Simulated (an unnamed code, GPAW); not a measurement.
## Ballistic transport through butane-1,4-diamine between two Au chains, from relaxation to T(E)

How well does butane-1,4-diamine between two Au chains conduct once its atoms have relaxed, and how much do cheaper levels lose?

Calculated with GPAW 26.7.0 and the unnamed code; unnamed-code plane waves; relaxation of the junction with the lead ends held; PAW set soft_1, in the first sound run; inputs show where later runs differ.

### 1. Set-up

The cell holds 30 atoms: 12 Au, 2 N, 12 H and 4 C. Its edges and angles: a = 9.235 Å, b = 9.000 Å, c = 38.373 Å, α = 90.0°, β = 90.0°, γ = 90.0°. Regions: left lead, 6 atoms (6 Au); channel, 18 atoms (2 N, 12 H and 4 C); right lead, 6 atoms (6 Au). Vacuum lies along a and b. The structure is stacked along c, and the current runs across the ab planes.

### 2. Relaxing the atoms

Transmission follows bond lengths closely, so the atoms between the held lead ends are relaxed first, from a slightly shaken start that lets symmetry break.

input.yaml

```yaml
crystal:
  lattice:
    - [9.2346279566, 0.0, 0.0]
    - [0.0, 9.0, 0.0]
    - [0.0, 0.0, 38.3728066889]
  atoms:
    - { symbol: Au, position: [0.5, 0.5, 0.0338781578] }
    - { symbol: Au, position: [0.5, 0.5, 0.1016344734] }
    - { symbol: Au, position: [0.5, 0.5, 0.169390789] }
    - { symbol: Au, position: [0.5, 0.5, 0.2371471046] }
    - { symbol: Au, position: [0.5051154453, 0.5024776113, 0.3041451575] }
    - { symbol: Au, position: [0.4993112734, 0.4990442336, 0.3745066834] }
    - { symbol: "N", position: [0.4148487651, 0.5045870169, 0.4212689718] }
    - { symbol: H, position: [0.3552558512, 0.5904088906, 0.4234970684] }
    - { symbol: H, position: [0.3535321002, 0.409949039, 0.4236994744] }
    - { symbol: H, position: [0.5928328369, 0.6021485788, 0.4487324171] }
    - { symbol: H, position: [0.591410357, 0.4013408721, 0.4476407092] }
    - { symbol: C, position: [0.5167352615, 0.5010293362, 0.4493098029] }
    - { symbol: C, position: [0.4427185444, 0.4947403505, 0.4848242414] }
    - { symbol: H, position: [0.3770135014, 0.5963276219, 0.4864012256] }
    - { symbol: H, position: [0.3735288302, 0.4014130731, 0.4862066659] }
    - { symbol: H, position: [0.6229080122, 0.3983323545, 0.5127888092] }
    - { symbol: H, position: [0.6303110544, 0.5986394648, 0.5144446313] }
    - { symbol: C, position: [0.5523563104, 0.4962157961, 0.5147781818] }
    - { symbol: C, position: [0.4781568824, 0.5012497917, 0.5505825791] }
    - { symbol: H, position: [0.4072756115, 0.4049188608, 0.5526106587] }
    - { symbol: H, position: [0.4105778737, 0.5995357209, 0.5528773985] }
    - { symbol: H, position: [0.6487819642, 0.4071751484, 0.5772326603] }
    - { symbol: H, position: [0.6499508947, 0.5888133116, 0.5787981564] }
    - { symbol: "N", position: [0.582623487, 0.4957213423, 0.5775989117] }
    - { symbol: Au, position: [0.4972406226, 0.4926976366, 0.6276571861] }
    - { symbol: Au, position: [0.4965441969, 0.5012919438, 0.6940214442] }
    - { symbol: Au, position: [0.5, 0.5, 0.7628528954] }
    - { symbol: Au, position: [0.5, 0.5, 0.830609211] }
    - { symbol: Au, position: [0.5, 0.5, 0.8983655266] }
    - { symbol: Au, position: [0.5, 0.5, 0.9661218422] }
kpoints:
  mp_grid: { grid: [1, 1, 2] }
hamiltonian:
  xc: pbe
  pseudopotentials: { kind: paw, paw: { folder: soft_1 } }
scf:
  occupations: { method: fermi_dirac, width: 0.1 }
relax:
  f_tol: 0.03
  max_steps: 80
  constraints: [{ sites: [0, 1, 2, 3, 26, 27, 28, 29] }]
```

Started as:

```
$ dft run input.yaml --threads 4 --pin off --max-ram 8192MiB --backend cpu --events-out ev --progress --plain --runs-dir out
```

Numbers of over 12 decimals in the logs are rounded to 6 here.

The log of the run:

```text
Engine: dft, x86_64-unknown-linux-gnu
Pseudopotentials: kind: paw
Pseudopotential: Au, paw, valence charge 19, recommended cutoff 420 eV (normal), soft_1/Au.paw
Pseudopotential: N, paw, valence charge 5, recommended cutoff 420 eV (normal), soft_1/N.paw
Pseudopotential: H, paw, valence charge 1, recommended cutoff 420 eV (normal), soft_1/H.paw
Pseudopotential: C, paw, valence charge 4, recommended cutoff 420 eV (normal), soft_1/C.paw
Functional definition: PBE
  parameter kappa = 0.804
  parameter beta = 0.066725
  exchange = pbe_x(kappa = kappa, mu = beta*pi^2/3)
  correlation = pbe_c(beta = beta)
Crystal: 30 atoms, lattice volume = 3189.227 Å³
Basis set: ecut = 420 eV, 62345 PW (Γ), exchange–correlation on 128×128×540 points (8 copies of the dense FFT grid, shifted against one another)
Bands: 163, of which v1, the nominal top of the filled ones, is band 133 counted from 1 (132 counted from 0)
Symmetry: 1 space group operations
Space group: P1 (ITA 1), of the structure as read, at distance tolerance 1.5e-4 Å
k-points: 2
Non-local potential: Au, projectors of the file, l = 0: 3, l = 1: 2, l = 2: 2, l = 3: 1
Non-local potential: N, projectors of the file, l = 0: 2, l = 1: 2, l = 2: 1
Non-local potential: H, projectors of the file, l = 0: 2, l = 1: 1
Non-local potential: C, projectors of the file, l = 0: 2, l = 1: 2, l = 2: 1
PAW form: soft (Blöchl's): semilocal exchange-correlation on the pseudo side does not see the compensation charge
PAW one-centre angular grid: Au, 590 points (default); XC on 64 Gauss nodes
PAW one-centre angular grid: N, 110 points (default); XC on 64 Gauss nodes
PAW one-centre angular grid: H, 110 points (default); XC on 64 Gauss nodes
PAW one-centre angular grid: C, 110 points (default); XC on 64 Gauss nodes
Initial density: superposition of atomic densities (neutral atoms: chi_scale 0, normalization atom)
Initial wavefunctions: pseudopotential atomic-orbital guess
Functional: x = pbe(κ = 0.804, μ = 0.219515), c = pbe(β = 0.066725)
SCF iter   1: F=—  HF=-159772.495192 eV  |F-HF|=—  |Δ(HF+E_count)|=         —  Δρ=3.02e-2  dr2=3.25e1  ethr=3.10e-3  ⟨swp⟩=7.5  Hψ=1432  notcnv=0  defer=13
preconditioner: auto → LDOS  [insulator: Δε(μ)=0.564 eV  Ē_g=7.407 eV  σ=0.100 eV  W_gap=0.63  n_scr=326 (ndim 8)  ℏωp=8.4 eV  f_vac=0.768  D(μ)=15.38/eV (n_scr^D=38)  ε∞_Penn≈2.3  β→1.0]
SCF iter   2: F=—  HF=-159769.994586 eV  |F-HF|=—  |Δ(HF+E_count)|=    2.50e0  Δρ=2.64e-2  dr2=2.85e1  ethr=3.10e-3  ⟨swp⟩=6.0  Hψ=794  notcnv=0  defer=38
SCF iter   3: F=—  HF=-159762.246553 eV  |F-HF|=—  |Δ(HF+E_count)|=    7.75e0  Δρ=3.57e-3  dr2=6.08e-1  ethr=3.10e-3  ⟨swp⟩=5.0  Hψ=820  notcnv=0  defer=24
SCF iter   4: F=—  HF=-159762.125560 eV  |F-HF|=—  |Δ(HF+E_count)|=   1.21e-1  Δρ=1.77e-3  dr2=1.22e-1  ethr=2.29e-4  ⟨swp⟩=3.0  Hψ=834  notcnv=0  defer=35
SCF iter   5: F=—  HF=-159762.097660 eV  |F-HF|=—  |Δ(HF+E_count)|=   2.79e-2  Δρ=3.69e-4  dr2=5.88e-3  ethr=4.59e-5  ⟨swp⟩=3.0  Hψ=537  notcnv=0  defer=35
SCF iter   6: F=—  HF=-159762.100976 eV  |F-HF|=—  |Δ(HF+E_count)|=   3.32e-3  Δρ=1.66e-4  dr2=1.55e-3  ethr=2.21e-6  ⟨swp⟩=2.0  Hψ=490  notcnv=0  defer=35
SCF iter   7: F=—  HF=-159762.101266 eV  |F-HF|=—  |Δ(HF+E_count)|=   2.90e-4  Δρ=6.75e-5  dr2=2.99e-4  ethr=5.82e-7  ⟨swp⟩=2.0  Hψ=465  notcnv=0  defer=35
SCF iter   8: F=—  HF=-159762.101314 eV  |F-HF|=—  |Δ(HF+E_count)|=   4.83e-5  Δρ=3.20e-5  dr2=7.73e-5  ethr=1.12e-7  ⟨swp⟩=2.0  Hψ=438  notcnv=0  defer=35
SCF iter   9: F=—  HF=-159762.101318 eV  |F-HF|=—  |Δ(HF+E_count)|=   4.02e-6  Δρ=1.85e-5  dr2=2.78e-5  ethr=8.46e-9  ⟨swp⟩=4.5  Hψ=1023  notcnv=0
SCF iter  10: F=-159762.101320 eV  HF=-159762.101323 eV  |F-HF|=3.38e-6  |Δ(HF+E_count)|=   4.48e-6  Δρ=9.21e-6  dr2=6.37e-6  ethr=8.46e-9  ⟨swp⟩=4.0  Hψ=908  notcnv=0
SCF 1 converged in 10 iterations: F = -159762.101320 eV  dr2 = 6.37e-6
  greatest PAW one-centre occupation: 1.000 electrons in one spin orbital (limit 2), on the Au atom at site 4 (counted from 0), in its partial waves of l = 0
relax step   1: F+E_penalty+E_count = -159762.10131955 eV  Δ(F+E_penalty+E_count) = +0.000e0 eV  max|allowed force component| = 3.891e0 eV/Å  Δτ_max = 0.0000 Å  (10 SCF iters, dr2 threshold 2.25e-5 eV, accepted)
Initial density: handed on by an earlier stage of this run
Initial wavefunctions: those handed on with the density
iter 1 solved again at ethr=1.40e-4 eV; its pass at ethr=3.10e-3 eV (dr2=3.72e-1 eV) is discarded
SCF iter   1: F=—  HF=-159762.991777 eV  |F-HF|=—  |Δ(HF+E_count)|=         —  Δρ=3.68e-3  dr2=4.85e-1  ethr=1.40e-4  ⟨swp⟩=2.0  Hψ=1137  notcnv=0  defer=35
eigensolver tolerance schedule calibrated: the retry pair's looser diagonalisation under-reported the residual by θ = 0.23 (0.17/decade); ethr = c·dr2/N_el runs at the constant in force after the calibration composes with the one it found (an armed cap, an earlier calibration), c = 3.3e-2
preconditioner: auto → LDOS  [metal: Δε(μ)=0.169 eV  Ē_g=6.924 eV  σ=0.100 eV  W_gap=0.34  n_scr=326 (ndim 8)  ℏωp=8.5 eV  f_vac=0.783  D(μ)=13.49/eV (n_scr^D=38)  β→1.0]
SCF iter   2: F=—  HF=-159762.967021 eV  |F-HF|=—  |Δ(HF+E_count)|=   2.48e-2  Δρ=2.12e-3  dr2=1.98e-1  ethr=6.04e-5  ⟨swp⟩=3.0  Hψ=766  notcnv=0  defer=35
SCF iter   3: F=—  HF=-159762.917217 eV  |F-HF|=—  |Δ(HF+E_count)|=   4.98e-2  Δρ=6.43e-4  dr2=2.74e-2  ethr=2.47e-5  ⟨swp⟩=3.0  Hψ=694  notcnv=0  defer=35
SCF iter   4: F=—  HF=-159762.912321 eV  |F-HF|=—  |Δ(HF+E_count)|=   4.90e-3  Δρ=1.70e-4  dr2=2.24e-3  ethr=3.40e-6  ⟨swp⟩=3.0  Hψ=552  notcnv=0  defer=35
SCF iter   5: F=—  HF=-159762.912399 eV  |F-HF|=—  |Δ(HF+E_count)|=   7.80e-5  Δρ=6.15e-5  dr2=4.06e-4  ethr=2.79e-7  ⟨swp⟩=3.0  Hψ=537  notcnv=0  defer=35
SCF iter   6: F=—  HF=-159762.912467 eV  |F-HF|=—  |Δ(HF+E_count)|=   6.85e-5  Δρ=3.55e-5  dr2=1.22e-4  ethr=5.05e-8  ⟨swp⟩=3.0  Hψ=482  notcnv=0  defer=35
SCF iter   7: F=-159762.912457 eV  HF=-159762.912475 eV  |F-HF|=1.80e-5  |Δ(HF+E_count)|=   7.49e-6  Δρ=1.80e-5  dr2=3.21e-5  ethr=1.24e-8  ⟨swp⟩=2.5  Hψ=1086  notcnv=0
SCF 2 converged in 7 iterations: F = -159762.912457 eV  dr2 = 3.21e-5
  greatest PAW one-centre occupation: 1.000 electrons in one spin orbital (limit 2), on the Au atom at site 24 (counted from 0), in its partial waves of l = 0
relax step   2: F+E_penalty+E_count = -159762.91245662 eV  Δ(F+E_penalty+E_count) = -8.111e-1 eV  max|allowed force component| = 1.504e0 eV/Å  Δτ_max = 0.1946 Å  (7 SCF iters, dr2 threshold 1.00e-4 eV, accepted)
iter 1 solved again at ethr=1.82e-4 eV; its pass at ethr=3.10e-3 eV (dr2=4.85e-1 eV) is discarded
[...]
relax step   9: F+E_penalty+E_count = -159763.85452106 eV  Δ(F+E_penalty+E_count) = -8.271e-3 eV  max|allowed force component| = 1.353e-1 eV/Å  Δτ_max = 0.1174 Å  (6 SCF iters, dr2 threshold 1.38e-5 eV, accepted)
relax step  10: F+E_penalty+E_count = -159763.85815161 eV  Δ(F+E_penalty+E_count) = -3.631e-3 eV  max|allowed force component| = 7.675e-2 eV/Å  Δτ_max = 0.0768 Å  (5 SCF iters, dr2 threshold 1.46e-5 eV, accepted)
relax step  11: F+E_penalty+E_count = -159763.85954143 eV  Δ(F+E_penalty+E_count) = -1.390e-3 eV  max|allowed force component| = 2.958e-2 eV/Å  Δτ_max = 0.0566 Å  (6 SCF iters, dr2 threshold 1.89e-6 eV, accepted)
relax step  12: F+E_penalty+E_count = -159763.85954166 eV  Δ(F+E_penalty+E_count) = -2.309e-7 eV  max|allowed force component| = 2.961e-2 eV/Å  Δτ_max = 0.0000 Å  (3 SCF iters, accepted)
relax step  13: F+E_penalty+E_count = -159763.86013618 eV  Δ(F+E_penalty+E_count) = -5.945e-4 eV  max|allowed force component| = 3.415e-2 eV/Å  Δτ_max = 0.0911 Å  (8 SCF iters, accepted)
relax step  14: F+E_penalty+E_count = -159763.86081334 eV  Δ(F+E_penalty+E_count) = -6.772e-4 eV  max|allowed force component| = 2.635e-2 eV/Å  Δτ_max = 0.0505 Å  (6 SCF iters, dr2 threshold 1.17e-6 eV, accepted)
relax step  15: F+E_penalty+E_count = -159763.86081359 eV  Δ(F+E_penalty+E_count) = -2.438e-7 eV  max|allowed force component| = 2.639e-2 eV/Å  Δτ_max = 0.0000 Å  (3 SCF iters, accepted)
relax step  16: F+E_penalty+E_count = -159763.86121392 eV  Δ(F+E_penalty+E_count) = -4.003e-4 eV  max|allowed force component| = 2.129e-2 eV/Å  Δτ_max = 0.0453 Å  (7 SCF iters, accepted)
SCF iter   1: F=—  HF=-159763.867732 eV  |F-HF|=—  |Δ(HF+E_count)|=         —  Δρ=1.21e-3  dr2=2.85e-2  ethr=1.14e-4  ⟨swp⟩=4.0  Hψ=727  notcnv=0  defer=39
preconditioner: auto → LDOS  [insulator: Δε(μ)=0.276 eV  Ē_g=6.878 eV  σ=0.100 eV  W_gap=0.55  n_scr=326 (ndim 8)  ℏωp=8.5 eV  f_vac=0.781  D(μ)=10.24/eV (n_scr^D=24)  ε∞_Penn≈2.5  β→1.0]
SCF iter   2: F=—  HF=-159763.869767 eV  |F-HF|=—  |Δ(HF+E_count)|=   2.03e-3  Δρ=6.64e-4  dr2=2.96e-2  ethr=1.07e-5  ⟨swp⟩=3.0  Hψ=622  notcnv=0  defer=39
SCF iter   3: F=—  HF=-159763.861998 eV  |F-HF|=—  |Δ(HF+E_count)|=   7.77e-3  Δρ=2.11e-4  dr2=3.96e-3  ethr=1.07e-5  ⟨swp⟩=2.0  Hψ=517  notcnv=0  defer=39
SCF iter   4: F=—  HF=-159763.861008 eV  |F-HF|=—  |Δ(HF+E_count)|=   9.90e-4  Δρ=4.38e-5  dr2=9.75e-5  ethr=1.49e-6  ⟨swp⟩=2.0  Hψ=521  notcnv=0  defer=39
SCF iter   5: F=—  HF=-159763.861558 eV  |F-HF|=—  |Δ(HF+E_count)|=   5.50e-4  Δρ=8.97e-6  dr2=2.38e-6  ethr=3.66e-8  ⟨swp⟩=2.0  Hψ=522  notcnv=0  defer=39
SCF iter   6: F=—  HF=-159763.861559 eV  |F-HF|=—  |Δ(HF+E_count)|=   1.01e-6  Δρ=2.89e-6  dr2=3.44e-7  ethr=8.94e-10  ⟨swp⟩=3.0  Hψ=546  notcnv=0  defer=39
SCF iter   7: F=-159763.861559 eV  HF=-159763.861559 eV  |F-HF|=6.72e-9  |Δ(HF+E_count)|=   1.61e-7  Δρ=1.06e-6  dr2=5.42e-8  ethr=3.76e-11  ⟨swp⟩=5.0  Hψ=1052  notcnv=0
SCF 17 converged in 7 iterations: F = -159763.861559 eV  dr2 = 5.42e-8
relax step  17: F+E_penalty+E_count = -159763.86155874 eV  Δ(F+E_penalty+E_count) = -3.448e-4 eV  max|allowed force component| = 1.556e-2 eV/Å  Δτ_max = 0.0743 Å  (7 SCF iters, accepted)
SCF converged after 7 iterations
Free energy (F): -159763.861559 eV
Harris-Foulkes:  -159763.861559 eV  (|F-HF|=6.72e-9)
Internal energy: -159763.498447 eV  (E = F + TS)
E sigma→0 (E₀):  -159763.680003 eV
Entropy (-TS):   -0.363112 eV (-12.104 meV/atom)
Fermi energy:    -3.406029 eV
--- Per-component energies (eV) ---
  E_band       = -7923.647085
  E_kinetic    = 7725.240921
  E_local      = -83785.082898  (includes V_loc(G=0)·N_el)
  E_nonlocal   = 1351.467619
  E_hartree    = 37637.012222
  E_xc         = -2973.989878
  E_vxc        = -3621.893061  (∫ρ·V_xc dr)
  E_paw        = -117458.846806  (= ΣΔE_a)
  E_vpaw       = -4867.415667  (= ΣTr[D̂ρ^β])
  E_aug_tail   = 0.008569  (compensation charges beyond the density's cutoff)
  E_ewald      = -2259.308196
  E_smearing   = -0.363112  (= −TS)
  E_closure    = 0.000000  (closes the sum)
  Σ components = -159763.861559   (vs F -159763.861559, Δ=0.00e0)
--- Forces (eV/Å), atoms counted from 1 ---
  atom   1  Au    -0.00144862    -0.00153387     0.04021973
  atom   2  Au     0.01462057    -0.00013643    -0.11408207
  atom   3  Au     0.08050294     0.00773515     0.26007403
  atom   4  Au    -0.09564546    -0.00412780     0.08302678
  atom   5  Au     0.00387669     0.00058503    -0.00526846
  atom   6  Au    -0.00761688    -0.00312005     0.00809888
  atom   7  N     -0.00119667    -0.00665226     0.01168967
  atom   8  H      0.00320405    -0.00001056    -0.00534001
  atom   9  H      0.00390116     0.00855560    -0.00554536
  atom  10  H     -0.00175124     0.00167730     0.00435102
  atom  11  H      0.00105650    -0.00633329    -0.00089720
  atom  12  C      0.00006797     0.00497013     0.00706288
  atom  13  C      0.00762319    -0.00011620     0.00393919
  atom  14  H      0.00162094    -0.00116191     0.00031196
  atom  15  H     -0.00057777     0.00078850     0.00112071
  atom  16  H      0.00083500    -0.00313996    -0.00137884
  atom  17  H     -0.00244853     0.00040852     0.00050531
  atom  18  C     -0.00605850     0.00338135    -0.00095405
  atom  19  C      0.00458459    -0.00080876     0.00021912
  atom  20  H     -0.00280899    -0.00580196     0.00254101
  atom  21  H     -0.00226264     0.00518116    -0.00443857
  atom  22  H      0.00110599     0.00337697     0.00341240
  atom  23  H     -0.00235894    -0.00001178     0.00536150
  atom  24  N     -0.00055843    -0.00677784    -0.01248596
  atom  25  Au    -0.00775563     0.00436893    -0.01457595
  atom  26  Au     0.01556274    -0.00499904     0.01172061
  atom  27  Au     0.08570051    -0.01292127    -0.09180745
  atom  28  Au    -0.07915479     0.01763563    -0.26124571
  atom  29  Au    -0.01372530     0.00105269     0.11463437
  atom  30  Au     0.00112378    -0.00191757    -0.04029285
  max |Σ_I F_I| component: 1.46e-4 eV/Å
--- Relaxed structure (17 steps of the walk, 17 accepted, 0 SCFs on fresh bases) ---
  F+E_penalty+E_count = -159763.86155874 eV   max|allowed force component| = 1.556e-2 eV/Å
  atoms:
    - { symbol: Au, position: [0.5, 0.500000, 0.0338781578] }
    - { symbol: Au, position: [0.5, 0.500000, 0.1016344734] }
    - { symbol: Au, position: [0.5, 0.500000, 0.169390789] }
    - { symbol: Au, position: [0.5, 0.500000, 0.237147] }
    - { symbol: Au, position: [0.613717, 0.509432, 0.300212] }
    - { symbol: Au, position: [0.523757, 0.507585, 0.363090] }
    - { symbol: N, position: [0.439747, 0.507370, 0.417670] }
    - { symbol: H, position: [0.373317, 0.598446, 0.418095] }
    - { symbol: H, position: [0.373049, 0.416479, 0.418088] }
    - { symbol: H, position: [0.606379, 0.604121, 0.446941] }
    - { symbol: H, position: [0.604004, 0.408264, 0.447274] }
    - { symbol: C, position: [0.534700, 0.507142, 0.449014] }
    - { symbol: C, position: [0.451888, 0.509242, 0.483887] }
    - { symbol: H, position: [0.382707, 0.609063, 0.484834] }
    - { symbol: H, position: [0.378125, 0.412946, 0.484849] }
    - { symbol: H, position: [0.619244, 0.406009, 0.515394] }
    - { symbol: H, position: [0.626118, 0.602013, 0.515084] }
    - { symbol: C, position: [0.551223, 0.506667, 0.516189] }
    - { symbol: C, position: [0.468361, 0.510678, 0.551048] }
    - { symbol: H, position: [0.393335, 0.416341, 0.552900] }
    - { symbol: H, position: [0.402575, 0.611992, 0.552963] }
    - { symbol: H, position: [0.624239, 0.410962, 0.582164] }
    - { symbol: H, position: [0.634624, 0.592604, 0.581924] }
    - { symbol: N, position: [0.562990, 0.505794, 0.582439] }
    - { symbol: Au, position: [0.478989, 0.512407, 0.637026] }
    - { symbol: Au, position: [0.387885, 0.523601, 0.699766] }
    - { symbol: Au, position: [0.5, 0.500000, 0.7628528954] }
    - { symbol: Au, position: [0.5, 0.500000, 0.830609211] }
    - { symbol: Au, position: [0.5, 0.500000, 0.8983655266] }
    - { symbol: Au, position: [0.5, 0.500000, 0.9661218422] }
```

Elapsed: 3.6 min, on 4 threads of AMD EPYC 7R13 (Zen 3), shared host; peak memory 4.7 GiB.

The steps of the relaxation:

| step | energy less that of the first step (eV) | largest force component (eV/Å) |
| --- | --- | --- |
| 1 | 0.0000 | 3.8906 |
| 2 | -0.8111 | 1.5038 |
| 3 | -1.1551 | 0.5621 |
| 4 | -1.4243 | 0.4390 |
| 5 | -1.5915 | 0.2554 |
| 6 | -1.6848 | 0.2015 |
| 7 | -1.7283 | 0.1628 |
| 8 | -1.7449 | 0.1453 |
| 9 | -1.7532 | 0.1353 |
| 10 | -1.7568 | 0.0768 |
| 11 | -1.7582 | 0.0296 |
| 12 | -1.7582 | 0.0296 |
| 13 | -1.7588 | 0.0342 |
| 14 | -1.7595 | 0.0263 |
| 15 | -1.7595 | 0.0264 |
| 16 | -1.7599 | 0.0213 |
| 17 | -1.7602 | 0.0156 |

The atoms that moved most (Å):

| atom | dx | dy | dz | length |
| --- | --- | --- | --- | --- |
| Au26 | -1.003 | 0.201 | 0.220 | 1.047 |
| Au5 | 1.003 | 0.063 | -0.151 | 1.016 |
| Au6 | 0.226 | 0.077 | -0.438 | 0.499 |
| Au25 | -0.169 | 0.177 | 0.360 | 0.435 |
| H22 | -0.227 | 0.034 | 0.189 | 0.297 |
| H9 | 0.180 | 0.059 | -0.215 | 0.287 |
| H8 | 0.167 | 0.072 | -0.207 | 0.276 |
| N24 | -0.181 | 0.091 | 0.186 | 0.275 |

This step gave:

```
free energy         : -159763.8616 eV
smearing term TS    : 0.3631 eV
symmetry operations : 1
```

The relaxation lowered the energy of the cell by 1.76 eV.

(Part 1 of 4 ends here.)

[Logs are printed without paths, hosts, clocks, repeated set-up lines and the standing remarks that a program may print on its own settings, such as how far it seeks lower states.]

[Hosts, paths, dates, database ids (printed as entryN), source tags and the programs' standing remarks are cut or masked in the printed files.]
